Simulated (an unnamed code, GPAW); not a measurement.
**STM contrast on 2H-VOS under Mo2NOS MXene, AA**

What would a tunnelling microscope show on 2H-VOS under Mo2NOS MXene, AA?

Method: unnamed-code plane waves; layer without images along its normal, relaxation of atoms and in-plane cell, with D3(BJ) dispersion, in the first sound run; inputs show where later runs differ, in GPAW 26.7.0 and the unnamed code.

**1. The structure**

The cell holds 8 atoms: 2 S, 1 V, 2 O, 2 Mo and 1 N. Cell: a = 2.973 Å, b = 2.973 Å, c = 29.000 Å, α = 90.0°, β = 90.0°, γ = 120.0°. Regions: layer 1: 2H-VOS, 3 atoms (1 S, 1 V and 1 O); layer 2: Mo2NOS MXene, 5 atoms (1 S, 2 Mo, 1 N and 1 O). Vacuum lies along c.

**2. Relaxing the atoms**

Forces are removed first; all later runs use this geometry.

input.yaml reads:

```yaml
crystal:
  lattice:
    - [2.972975, 0.0, 0.0]
    - [-1.4864875, 2.5746718748, 0.0]
    - [0.0, 0.0, 29.0001136561]
  atoms:
    - { symbol: S, position: [0.3333333333, 0.6666666667, 0.3103436113] }
    - { symbol: V, position: [0.0, 0.0, 0.3700927875], spin: 1.0 }
    - { symbol: O, position: [0.3333333333, 0.6666666667, 0.4085807605] }
    - { symbol: S, position: [0.3333333333, 0.6666666667, 0.5103044997] }
    - { symbol: Mo, position: [0.6666666667, 0.3333333333, 0.5702972789], spin: 1.0 }
    - { symbol: "N", position: [0.0, 0.0, 0.610478785] }
    - { symbol: Mo, position: [0.3333333333, 0.6666666667, 0.6506602912], spin: 1.0 }
    - { symbol: O, position: [0.6666666667, 0.3333333333, 0.6896563887] }
  periodic: [true, true, false]
magnetization:
  spin_polarized: true
kpoints:
  mp_grid: { grid: [12, 12, 1] }
hamiltonian:
  xc: pbe
  dispersion: d3bj
scf:
  occupations: { method: fermi_dirac, width: 0.05 }
relax:
  f_tol: 0.01
  max_steps: 90
  cell: {}
```

On the command line:

```bash
dft run input.yaml --threads 2 --pin off --max-ram 4096MiB --backend cpu --events-out ev --progress --plain --runs-dir out
```

Numbers of over 12 decimals in the logs are rounded to 6 here.

The program printed:

```text
Warning: crystal.periodic: the lattice vector that does not repeat stood 0.000° off the slab's normal, 29.000 Å along it as the deck builds it. The run solves the slab on a vector along the normal, 45.800 Å long, with every atom where it was (on the deck's vector they left 18.00 Å outside them, and the widest stretch free of ions among them is 2.95 Å). A fractional position that the run reports is one of the run's ce [...]
crystal.periodic: the lattice vector that does not repeat stood 0.000° off the slab's normal, 29.000 Å along it as the deck builds it. The run solves the slab on a vector along the normal, 45.800 Å long, with every atom where it was (on the deck's vector they left 18.00 Å outside them, and the widest stretch free of ions among them is 2.95 Å). A fractional position that the run reports is one of the run's cell, which [...]
Engine: dft, x86_64-unknown-linux-gnu
Pseudopotentials: kind: paw
Pseudopotential: S, paw, valence charge 6, recommended cutoff 420 eV (normal), S.paw
Pseudopotential: V, paw, valence charge 13, recommended cutoff 420 eV (normal), V.paw
Pseudopotential: O, paw, valence charge 6, recommended cutoff 420 eV (normal), O.paw
Pseudopotential: Mo, paw, valence charge 14, recommended cutoff 420 eV (normal), Mo.paw
Pseudopotential: N, paw, valence charge 5, recommended cutoff 420 eV (normal), N.paw
Functional definition: PBE
  parameter kappa = 0.804
  parameter beta = 0.066725
  exchange = pbe_x(kappa = kappa, mu = beta*pi^2/3)
  correlation = pbe_c(beta = beta)
Crystal: 8 atoms, lattice volume = 350.575 Å³
Basis set: ecut = 420 eV, 6693 PW (Γ), exchange–correlation on 40×40×640 points (8 copies of the dense FFT grid, shifted against one another)
Bands: 45, of which v1, the nominal top of the filled ones, is band 35 counted from 1 (34 counted from 0)
Symmetry: 6 space group operations
Space group: P3m1 (ITA 156), of the structure as read, at distance tolerance 7.1e-5 Å
Magnetic group: BNS 156.49 (UNI 1279), of the structure as read, at distance tolerance 7.1e-5 Å
k-points: 19 of 144 (time reversal used)
Non-local potential: S, projectors of the file, l = 0: 2, l = 1: 2, l = 2: 2
Non-local potential: V, projectors of the file, l = 0: 3, l = 1: 2, l = 2: 3, l = 3: 1
Non-local potential: O, projectors of the file, l = 0: 2, l = 1: 2, l = 2: 1
Non-local potential: Mo, projectors of the file, l = 0: 3, l = 1: 2, l = 2: 2, l = 3: 1
Non-local potential: N, projectors of the file, l = 0: 2, l = 1: 2, l = 2: 1
PAW form: soft (Blöchl's): semilocal exchange-correlation on the pseudo side does not see the compensation charge
PAW one-centre angular grid: S, 110 points (default); XC on 64 Gauss nodes
PAW one-centre angular grid: V, 590 points (default); XC on 64 Gauss nodes
PAW one-centre angular grid: O, 110 points (default); XC on 64 Gauss nodes
PAW one-centre angular grid: Mo, 590 points (default); XC on 64 Gauss nodes
PAW one-centre angular grid: N, 110 points (default); XC on 64 Gauss nodes
Starting moments: Σ|m| = 3 μB on 3 of 8 sites
Initial wavefunctions: pseudopotential atomic-orbital guess
Functional: x = pbe(κ = 0.804, μ = 0.219515), c = pbe(β = 0.066725)
SCF iter   1: F=—  HF=-16159.786501 eV  |F-HF|=—  |Δ(HF+E_count)|=         —  Δρ=4.74e-2 (↑4.74e-2 ↓4.03e-2)  dr2=3.98e1  dr2_m=2.28e-1  M=1.502 μB ∫|m|=1.920 μB  β_m=0.30  ethr=3.10e-3  ⟨swp⟩=16.3  Hψ=12993  notcnv=0
Mixer restart at iter 1: flushing history
preconditioner: auto → LDOS  [metal: Δε(μ)=0.020 eV  Ē_g=9.938 eV  σ=0.050 eV  W_gap=0.10  n_scr=30 (ndim 8)  ℏωp=13.5 eV  f_vac=0.687  D(μ)=4.04/eV (n_scr^D=20)]
spin=Collinear: LDOS preconditioning applied to the charge; magnetization (m = ρ↑ − ρ↓) channel mixes plain (no charge-response kernel on spin).
SCF iter   2: F=—  HF=-16154.131474 eV  |F-HF|=—  |Δ(HF+E_count)|=    5.66e0  Δρ=2.71e-2 (↑2.71e-2 ↓2.30e-2)  dr2=1.36e1  dr2_m=8.09e-2  M=1.590 μB ∫|m|=1.936 μB  β_m=0.49  ethr=3.10e-3  ⟨swp⟩=4.7  Hψ=4957  notcnv=0  defer=42
SCF iter   3: F=—  HF=-16151.781128 eV  |F-HF|=—  |Δ(HF+E_count)|=    2.35e0  Δρ=6.61e-3 (↑5.49e-3 ↓6.61e-3)  dr2=1.23e0  dr2_m=1.37e-2  M=1.595 μB ∫|m|=1.829 μB  β_m=0.55  ethr=3.10e-3  ⟨swp⟩=4.2  Hψ=4653  notcnv=0  defer=54
SCF iter   4: F=—  HF=-16151.798355 eV  |F-HF|=—  |Δ(HF+E_count)|=   1.72e-2  Δρ=2.91e-3 (↑2.85e-3 ↓2.91e-3)  dr2=2.10e-1  dr2_m=7.83e-3  M=1.496 μB ∫|m|=1.735 μB  β_m=0.76  ethr=1.76e-3  ⟨swp⟩=2.7  Hψ=2470  notcnv=0  defer=42
SCF iter   5: F=—  HF=-16151.859929 eV  |F-HF|=—  |Δ(HF+E_count)|=         —  Δρ=2.70e-3 (↑2.70e-3 ↓2.39e-3)  dr2=2.06e-2  dr2_m=1.84e-2  M=1.131 μB ∫|m|=1.326 μB  β_m=0.76  ethr=3.00e-4  ⟨swp⟩=3.0  Hψ=3818  notcnv=0  defer=42
SCF iter   6: F=—  HF=-16151.858529 eV  |F-HF|=—  |Δ(HF+E_count)|=   1.40e-3  Δρ=1.50e-3 (↑1.36e-3 ↓1.50e-3)  dr2=1.96e-3  dr2_m=6.42e-3  M=1.039 μB ∫|m|=1.215 μB  β_m=0.88  ethr=2.94e-5  ⟨swp⟩=3.3  Hψ=3959  notcnv=0  defer=42
SCF iter   7: F=—  HF=-16151.860289 eV  |F-HF|=—  |Δ(HF+E_count)|=   1.76e-3  Δρ=8.79e-4 (↑8.79e-4 ↓7.97e-4)  dr2=9.78e-3  dr2_m=1.49e-3  M=0.901 μB ∫|m|=1.062 μB  β_m=0.88  ethr=2.79e-6  ⟨swp⟩=3.8  Hψ=4469  notcnv=0  defer=42
SCF iter   8: F=—  HF=-16151.859984 eV  |F-HF|=—  |Δ(HF+E_count)|=   3.05e-4  Δρ=4.70e-4 (↑4.70e-4 ↓3.84e-4)  dr2=1.52e-3  dr2_m=4.00e-4  M=0.834 μB ∫|m|=0.987 μB  β_m=0.86  ethr=2.79e-6  ⟨swp⟩=3.2  Hψ=3743  notcnv=0  defer=43
SCF iter   9: F=—  HF=-16151.860017 eV  |F-HF|=—  |Δ(HF+E_count)|=   3.34e-5  Δρ=1.71e-4 (↑1.71e-4 ↓1.25e-4)  dr2=3.38e-4  dr2_m=6.17e-5  M=0.782 μB ∫|m|=0.931 μB  β_m=0.93  ethr=2.18e-6  ⟨swp⟩=3.4  Hψ=3748  notcnv=0  defer=43
SCF iter  10: F=—  HF=-16151.860054 eV  |F-HF|=—  |Δ(HF+E_count)|=   3.64e-5  Δρ=6.86e-5 (↑6.86e-5 ↓4.76e-5)  dr2=1.88e-4  dr2_m=7.72e-6  M=0.754 μB ∫|m|=0.932 μB  β_m=0.83  ethr=4.83e-7  ⟨swp⟩=3.3  Hψ=3754  notcnv=0  defer=43
SCF iter  11: F=—  HF=-16151.860051 eV  |F-HF|=—  |Δ(HF+E_count)|=   2.23e-6  Δρ=3.55e-5 (↑3.55e-5 ↓2.33e-5)  dr2=6.80e-5  dr2_m=1.59e-6  M=0.750 μB ∫|m|=0.935 μB  β_m=0.82  ethr=2.69e-7  ⟨swp⟩=1.7  Hψ=2258  notcnv=0  defer=43
SCF iter  12: F=—  HF=-16151.860043 eV  |F-HF|=—  |Δ(HF+E_count)|=   8.00e-6  Δρ=1.30e-5 (↑1.30e-5 ↓8.06e-6)  dr2=7.66e-6  dr2_m=1.08e-7  M=0.749 μB ∫|m|=0.935 μB  β_m=0.69  ethr=9.71e-8  ⟨swp⟩=2.0  Hψ=2325  notcnv=0  defer=43
SCF iter  13: F=—  HF=-16151.860044 eV  |F-HF|=—  |Δ(HF+E_count)|=   7.11e-7  Δρ=8.11e-6 (↑8.11e-6 ↓5.00e-6)  dr2=1.53e-6  dr2_m=8.40e-8  M=0.749 μB ∫|m|=0.934 μB  β_m=0.85  ethr=1.09e-8  ⟨swp⟩=2.7  Hψ=3153  notcnv=0  defer=43
[...]
relax step  10: F+E_penalty+E_count = -16152.70833684 eV  Δ(F+E_penalty+E_count) = -1.333e-4 eV  max|allowed force component| = 2.897e-3 eV/Å  Δτ_max = 0.0010 Å  P = +0.022 N/m  Ω = 342.065 Å³  energy of the carried Pulay correction = +1.192e-4 eV  fix = [c, alpha, beta]  reactions: c +0.000 N/m  (7 SCF iters, dr2 threshold 5.89e-9 eV, accepted)
iter 1 solved again at ethr=1.58e-7 eV; its pass at ethr=3.10e-3 eV (dr2=1.11e-4 eV) is discarded
SCF iter   1: F=—  HF=-16152.708095 eV  |F-HF|=—  |Δ(HF+E_count)|=         —  Δρ=9.61e-7 (↑9.61e-7 ↓9.26e-7)  dr2=1.25e-8  dr2_m=5.95e-11  M=0.652 μB ∫|m|=0.738 μB  β_m=0.65  ethr=1.58e-7  ⟨swp⟩=7.5  Hψ=23061  notcnv=0
eigensolver tolerance schedule: the retry pair's looser diagonalisation over-reported the residual by 8879.90 of it (diagonalisation noise at 0.83 of the residual, at the tolerance the schedule requests for it); recorded, not acted on — ethr = c·dr2/N_el stays at c = 1.0e-1
preconditioner: auto → LDOS  [metal: Δε(μ)=0.020 eV  Ē_g=8.652 eV  σ=0.050 eV  W_gap=0.10  n_scr=26 (ndim 8)  ℏωp=13.6 eV  f_vac=0.686  D(μ)=6.26/eV (n_scr^D=26)]
spin=Collinear: LDOS preconditioning applied to the charge; magnetization (m = ρ↑ − ρ↓) channel mixes plain (no charge-response kernel on spin).
SCF iter   2: F=—  HF=-16152.708240 eV  |F-HF|=—  |Δ(HF+E_count)|=   1.45e-4  Δρ=5.86e-7 (↑5.02e-7 ↓5.86e-7)  dr2=1.94e-8  dr2_m=2.01e-10  M=0.652 μB ∫|m|=0.738 μB  β_m=0.30  ethr=1.78e-11  ⟨swp⟩=6.6  Hψ=7370  notcnv=0
SCF iter   3: F=—  HF=-16152.708240 eV  |F-HF|=—  |Δ(HF+E_count)|=   2.27e-9  Δρ=4.30e-7 (↑3.82e-7 ↓4.30e-7)  dr2=6.67e-9  dr2_m=6.53e-11  M=0.652 μB ∫|m|=0.738 μB  β_m=0.65  ethr=1.78e-11  ⟨swp⟩=1.1  Hψ=1750  notcnv=0
SCF iter   4: F=—  HF=-16152.708240 eV  |F-HF|=—  |Δ(HF+E_count)|=  2.26e-10  Δρ=3.63e-7 (↑3.58e-7 ↓3.63e-7)  dr2=5.42e-9  dr2_m=1.90e-11  M=0.652 μB ∫|m|=0.738 μB  β_m=0.65  ethr=9.52e-12  ⟨swp⟩=3.1  Hψ=3346  notcnv=0
SCF iter   5: F=—  HF=-16152.708240 eV  |F-HF|=—  |Δ(HF+E_count)|=  8.55e-10  Δρ=1.95e-7 (↑1.73e-7 ↓1.95e-7)  dr2=2.32e-9  dr2_m=1.68e-11  M=0.652 μB ∫|m|=0.738 μB  β_m=0.83  ethr=7.74e-12  ⟨swp⟩=2.0  Hψ=2343  notcnv=0
SCF iter   6: F=—  HF=-16152.708240 eV  |F-HF|=—  |Δ(HF+E_count)|=  2.15e-10  Δρ=1.12e-7 (↑1.03e-7 ↓1.12e-7)  dr2=9.03e-10  dr2_m=6.12e-12  M=0.652 μB ∫|m|=0.738 μB  β_m=0.91  ethr=3.32e-12  ⟨swp⟩=2.0  Hψ=2389  notcnv=0
SCF iter   7: F=—  HF=-16152.708240 eV  |F-HF|=—  |Δ(HF+E_count)|=  1.49e-10  Δρ=6.34e-8 (↑6.19e-8 ↓6.34e-8)  dr2=2.49e-10  dr2_m=1.65e-12  M=0.652 μB ∫|m|=0.738 μB  β_m=0.81  ethr=1.29e-12  ⟨swp⟩=1.9  Hψ=2435  notcnv=0
SCF iter   8: F=—  HF=-16152.708240 eV  |F-HF|=—  |Δ(HF+E_count)|=  1.22e-10  Δρ=1.98e-8 (↑1.98e-8 ↓8.32e-9)  dr2=3.33e-12  dr2_m=2.90e-13  M=0.652 μB ∫|m|=0.738 μB  β_m=0.72  ethr=1.00e-12  ⟨swp⟩=1.6  Hψ=2035  notcnv=0
SCF iter   9: F=—  HF=-16152.708240 eV  |F-HF|=—  |Δ(HF+E_count)|=  7.46e-11  Δρ=1.49e-8 (↑1.49e-8 ↓1.23e-8)  dr2=1.51e-11  dr2_m=5.70e-14  M=0.652 μB ∫|m|=0.738 μB  β_m=0.85  ethr=1.00e-12  ⟨swp⟩=1.4  Hψ=1953  notcnv=0  recentre
SCF iter  10: F=—  HF=-16152.708240 eV  |F-HF|=—  |Δ(HF+E_count)|=  4.00e-11  Δρ=2.96e-8 (↑2.82e-8 ↓2.96e-8)  dr2=1.15e-11  dr2_m=2.52e-13  M=0.652 μB ∫|m|=0.738 μB  β_m=0.68  ethr=1.00e-12  ⟨swp⟩=1.1  Hψ=1840  notcnv=0
SCF iter  11: F=—  HF=-16152.708240 eV  |F-HF|=—  |Δ(HF+E_count)|=  3.64e-12  Δρ=4.18e-8 (↑1.87e-8 ↓4.18e-8)  dr2=1.71e-10  dr2_m=6.77e-13  M=0.652 μB ∫|m|=0.738 μB  β_m=0.62  ethr=1.00e-12  ⟨swp⟩=1.0  Hψ=1711  notcnv=0
SCF iter  12: F=-16152.708240 eV  HF=-16152.708240 eV  |F-HF|=2.91e-11  |Δ(HF+E_count)|=  3.27e-10  Δρ=1.34e-8 (↑1.02e-8 ↓1.34e-8)  dr2=7.92e-12  dr2_m=2.37e-14  M=0.652 μB ∫|m|=0.738 μB  ethr=1.00e-12  ⟨swp⟩=8.6  Hψ=11216  notcnv=0
SCF 11 converged in 12 iterations: F = -16152.708240 eV  dr2 = 7.92e-12
relax step  11: F+E_penalty+E_count = -16152.70824005 eV  Δ(F+E_penalty+E_count) = +9.679e-5 eV  max|allowed force component| = 2.903e-3 eV/Å  Δτ_max = 0.0000 Å  P = +0.020 N/m  Ω = 342.065 Å³  fix = [c, alpha, beta]  reactions: c +0.000 N/m  stress off target by 1.98e-2 N/m on what of the cell is left free  SCF on the basis re-selected at this cell (its energy is not comparable with the rows above)  (12 SCF iters)
basis re-selected at this cell: Δ(F+E_penalty+E_count) = +9.679e-5 eV, ΔP = -0.002 N/m vs the last step (what re-selecting the basis moved, of the pressure what is left beyond the Pulay correction that the steps carried, after the strain that the cell walked since its last selection, with what the two solves' SCF thresholds leave and, on support functions, any second-order correction that the steps lacked; it is no m [...]
SCF converged after 12 iterations
Magnetization: 0.6515 μB (35.3258 up, 34.6742 down)
Absolute magnetization: 0.7379 μB (∫|ρ↑−ρ↓|, with the PAW one-centre terms)
Spin contamination: 0.0826 ħ² per cell (⟨S²⟩ above its minimum at these occupations)
Per-site moments (μB) at R_I (Å): [(-0.031113, 0.966329), (0.434012, 0.809407), (0.047317, 0.809407), (-0.000135782, 0.977440), (8.795246813476209e-5, 0.921333), (4.469404928044805e-5, 0.885334), (0.000851296, 0.847103), (9.639185684999138e-5, 0.847103)]
Free energy (F): -16152.708240 eV
Harris-Foulkes:  -16152.708240 eV  (|F-HF|=2.91e-11)
Internal energy: -16152.659644 eV  (E = F + TS)
E sigma→0 (E₀):  -16152.683942 eV
Entropy (-TS):   -0.048596 eV (-6.075 meV/atom)
Fermi energy:    -5.956072 eV
--- Per-component energies (eV) ---
  E_band       = -1765.401332
  E_kinetic    = 1917.146018
  E_local      = -425372.059138  (includes V_loc(G=0)·N_el)
  E_nonlocal   = 436.049068
  E_hartree    = 211450.394370
  E_xc         = -900.840066
  E_vxc        = -1065.202391  (∫ρ·V_xc dr)
  E_paw        = -9156.669973  (= ΣΔE_a)
  E_vpaw       = -582.128595  (= ΣTr[D̂ρ^β])
  E_aug_tail   = 0.005350  (compensation charges beyond the density's cutoff)
  E_ewald      = 205475.846782
  E_disp       = -2.532055  (pairwise vdW)
  E_smearing   = -0.048596  (= −TS)
  E_closure    = -0.000000  (closes the sum)
  Σ components = -16152.708240   (vs F -16152.708240, Δ=0.00e0)
--- Forces (eV/Å), atoms counted from 1 ---
  atom   1  S      0.00000000     0.00000000     0.00012057
  atom   2  V      0.00000000    -0.00000000     0.00003284
  atom   3  O      0.00000000    -0.00000000     0.00001735
  atom   4  S      0.00000000    -0.00000000     0.00026639
  atom   5  Mo     0.00000000     0.00000000    -0.00265511
  atom   6  N      0.00000000    -0.00000000    -0.00122221
  atom   7  Mo     0.00000000    -0.00000000     0.00290272
  atom   8  O      0.00000000    -0.00000000     0.00053735
  max |Σ_I F_I| component: 1.03e-7 eV/Å
--- 2D stress c σ (N/m, compression-positive) ---
        0.019789       0.000000       0.000000
        0.000000       0.019789       0.000000
        0.000000       0.000000       0.000000
  P = ½ c Tr σ = 0.0198 N/m
--- Relaxed structure (9 steps of the walk, 9 accepted, 2 SCFs on fresh bases) ---
  F+E_penalty+E_count = -16152.70824005 eV   max|allowed force component| = 2.903e-3 eV/Å   (the final SCF, on the basis selected at the relaxed cell)
  cell:  # Å, volume = 342.0646 Å³
    - [2.936669, 0.0, 0]
    - [-1.468334, 2.543230, 0]
    - [0, 0, 45.800227]
  atoms:
    - { symbol: S, position: [0.333333, 0.666667, 0.196632] }
    - { symbol: V, position: [-1.8503717076008903e-17, -2.312964634743452e-17, 0.231928] }
    - { symbol: O, position: [0.333333, 0.666667, 0.253493] }
    - { symbol: S, position: [0.333333, 0.666667, 0.320874] }
    - { symbol: Mo, position: [0.666667, 0.333333, 0.357016] }
    - { symbol: N, position: [-1.8503717076005612e-17, -2.3129646347427944e-17, 0.388762] }
    - { symbol: Mo, position: [0.333333, 0.666667, 0.417495] }
    - { symbol: O, position: [0.666667, 0.333333, 0.442793] }
```

It took 7.7 min on 2 threads of Intel Xeon Platinum 8375C at 2.90GHz (Ice Lake), shared host; peak memory 0.98 GiB; 15 min of CPU time.

Step by step:

```csv
step,energy less that of the first step (eV),largest force component (eV/Å),volume (Å³)
1,0.0000,3.0823,350.57
2,-0.5195,1.1416,366.87
3,-0.7398,0.9691,354.18
4,-0.8080,0.8903,335.89
5,-0.8501,0.1332,343.54
6,-0.8526,0.0221,342.43
7,-0.8528,0.0107,342.27
8,-0.8528,0.0091,342.25
9*,-0.8482,0.0089,342.25
10,-0.8483,0.0029,342.06
11*,-0.8482,0.0029,342.06
```

Relaxation steps marked * repeat the geometry before them on a plane-wave basis chosen anew for their cell, so energy and pressure can jump there.

Forces are held to the 6 operations that the run works with; a distortion that breaks them can't arise in this run.

```csv
cell as run,before,after,change
a (Å),2.973,2.937,-1.2 %
b (Å),2.973,2.937,-1.2 %
```

The atoms that moved most (Å, along periodic axes as changes of fractional coordinates times the final cell, across vacuum about the mean position):

```csv
atom,dx,dy,dz,length
O8,0.000,0.000,0.280,0.280
Mo7,0.000,0.000,0.252,0.252
O3,0.000,0.000,-0.239,0.239
Mo5,0.000,0.000,-0.187,0.187
V2,0.000,0.000,-0.110,0.110
S4,0.000,0.000,-0.103,0.103
N6,0.000,0.000,0.101,0.101
S1,0.000,0.000,0.006,0.006
```

The relaxed structure:

```cif
data_structure
_symmetry_space_group_name_H-M 'P 1'
_symmetry_Int_Tables_number 1
_cell_length_a 2.9367
_cell_length_b 2.9367
_cell_length_c 45.8002
_cell_angle_alpha 90.000
_cell_angle_beta 90.000
_cell_angle_gamma 120.000
_cell_volume 342.06
loop_
_atom_site_label
_atom_site_type_symbol
_atom_site_fract_x
_atom_site_fract_y
_atom_site_fract_z
_atom_site_occupancy
S1 S 0.33333 0.66667 0.19663 1
V2 V 0.00000 0.00000 0.23193 1
O3 O 0.33333 0.66667 0.25349 1
S4 S 0.33333 0.66667 0.32087 1
Mo5 Mo 0.66667 0.33333 0.35702 1
N6 N 0.00000 0.00000 0.38876 1
Mo7 Mo 0.33333 0.66667 0.41749 1
O8 O 0.66667 0.33333 0.44279 1
```

Numbers from this step:

| Quantity | Value |
| --- | --- |
| free energy | -16152.7082 eV |
| smearing term TS | 0.04860 eV |
| magnetization | 0.6515 μB |
| absolute magnetization | 0.7379 μB |
| site moments | -0.03111, 0.4340, 0.04732, -1.36e-4, 8.80e-5, 4.47e-5, 8.51e-4, 9.64e-5 μB |
| symmetry operations | 6 |

Site moment by atom:

```csv
atom,site moment (μB)
S1,-0.031
V2,0.434
O3,0.047
S4,0.000
Mo5,0.000
N6,0.000
Mo7,0.001
O8,0.000
```

The relaxation lowered the energy of the cell by 0.848 eV.

(Part 1 of 4 ends here.)

[Logs are printed without paths, hosts, clocks, repeated set-up lines and the standing remarks that a program may print on its own settings, such as how far it seeks lower states.]

[Hosts, paths, dates, database ids (printed as entryN), source tags and the programs' standing remarks are cut or masked in the printed files.]
